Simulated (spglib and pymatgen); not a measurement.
Space group P6₃/m (No. 176); a = 7.9827 Å, b = 7.9827 Å, c = 7.1817 Å, α = 90.00°, β = 90.00°, γ = 120.00°

```
atom  site  symmetry       x       y       z
----  ----  --------  ------  ------  ------
Al      4f       3..  0.6667  0.3333  0.0546
H       6h       m..  0.1769  0.1646  0.2500
P       6h       m..  0.3134  0.3628  0.2500
O       6h       m..  0.6215  0.1382  0.2500
O      12i         1  0.2814  0.4453  0.0713
```

**Question.** Generate every atomic position in the conventional cell.

**Answer.** 34 atoms, in fractional coordinates:

```json
[
 {"atom": "Al", "x": "0.3333", "y": "0.6667", "z": "0.5546"},
 {"atom": "Al", "x": "0.3333", "y": "0.6667", "z": "0.9454"},
 {"atom": "Al", "x": "0.6667", "y": "0.3333", "z": "0.0546"},
 {"atom": "Al", "x": "0.6667", "y": "0.3333", "z": "0.4454"},
 {"atom": "H", "x": "0.0123", "y": "0.1769", "z": "0.7500"},
 {"atom": "H", "x": "0.1646", "y": "0.9877", "z": "0.7500"},
 {"atom": "H", "x": "0.1769", "y": "0.1646", "z": "0.2500"},
 {"atom": "H", "x": "0.8231", "y": "0.8354", "z": "0.7500"},
 {"atom": "H", "x": "0.8354", "y": "0.0123", "z": "0.2500"},
 {"atom": "H", "x": "0.9877", "y": "0.8231", "z": "0.2500"},
 {"atom": "P", "x": "0.0494", "y": "0.6866", "z": "0.2500"},
 {"atom": "P", "x": "0.3134", "y": "0.3628", "z": "0.2500"},
 {"atom": "P", "x": "0.3628", "y": "0.0494", "z": "0.7500"},
 {"atom": "P", "x": "0.6372", "y": "0.9506", "z": "0.2500"},
 {"atom": "P", "x": "0.6866", "y": "0.6372", "z": "0.7500"},
 {"atom": "P", "x": "0.9506", "y": "0.3134", "z": "0.7500"},
 {"atom": "O", "x": "0.1382", "y": "0.5167", "z": "0.7500"},
 {"atom": "O", "x": "0.3785", "y": "0.8618", "z": "0.7500"},
 {"atom": "O", "x": "0.4833", "y": "0.6215", "z": "0.7500"},
 {"atom": "O", "x": "0.5167", "y": "0.3785", "z": "0.2500"},
 {"atom": "O", "x": "0.6215", "y": "0.1382", "z": "0.2500"},
 {"atom": "O", "x": "0.8618", "y": "0.4833", "z": "0.2500"},
 {"atom": "O", "x": "0.1639", "y": "0.7186", "z": "0.0713"},
 {"atom": "O", "x": "0.1639", "y": "0.7186", "z": "0.4287"},
 {"atom": "O", "x": "0.2814", "y": "0.4453", "z": "0.0713"},
 {"atom": "O", "x": "0.2814", "y": "0.4453", "z": "0.4287"},
 {"atom": "O", "x": "0.4453", "y": "0.1639", "z": "0.5713"},
 {"atom": "O", "x": "0.4453", "y": "0.1639", "z": "0.9287"},
 {"atom": "O", "x": "0.5547", "y": "0.8361", "z": "0.0713"},
 {"atom": "O", "x": "0.5547", "y": "0.8361", "z": "0.4287"},
 {"atom": "O", "x": "0.7186", "y": "0.5547", "z": "0.5713"},
 {"atom": "O", "x": "0.7186", "y": "0.5547", "z": "0.9287"},
 {"atom": "O", "x": "0.8361", "y": "0.2814", "z": "0.5713"},
 {"atom": "O", "x": "0.8361", "y": "0.2814", "z": "0.9287"}
]
```

The structure is the DFT-relaxed one (GGA, GGA+U or r2SCAN) of Materials Project entry mp-23995. (spglib and pymatgen; tolerance 0.01 Å.)
